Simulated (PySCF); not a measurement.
Gas-phase reaction: 2 SiH2 + H2 ⇌ Si2H6

Computed with PySCF and rigid-rotor harmonic-oscillator thermochemistry at 1 bar. † marks an energy on the PBE0/def2-TZVP geometry and frequencies; other levels use their own. MP2 and CCSD(T) freeze the core. 6-31G* has spherical d functions here. All species are closed-shell singlets. MP2 isn't extrapolated to the basis-set limit. CCSD(T) isn't extrapolated to the basis-set limit.

| level | ΔH°(298 K), kJ |
|---|---|
| CCSD(T)/def2-SVP† | -445 |
| CCSD(T)/def2-TZVPP† | … |
| HF/6-31G* | -437 |
| M06-2X/def2-TZVP† | -454 |
| MP2/def2-TZVPP† | … |
| PBE/def2-SVP | … |
| PBE0/def2-QZVP† | … |
| PBE0/def2-TZVP | -492 |
| ωB97M-V/def2-TZVP† | -455 |

Q: Fill in the missing entries.

A: 
- CCSD(T)/def2-TZVPP†, ΔH°(298 K), kJ: -455
- MP2/def2-TZVPP†, ΔH°(298 K), kJ: -483
- PBE/def2-SVP, ΔH°(298 K), kJ: -484
- PBE0/def2-QZVP†, ΔH°(298 K), kJ: -492
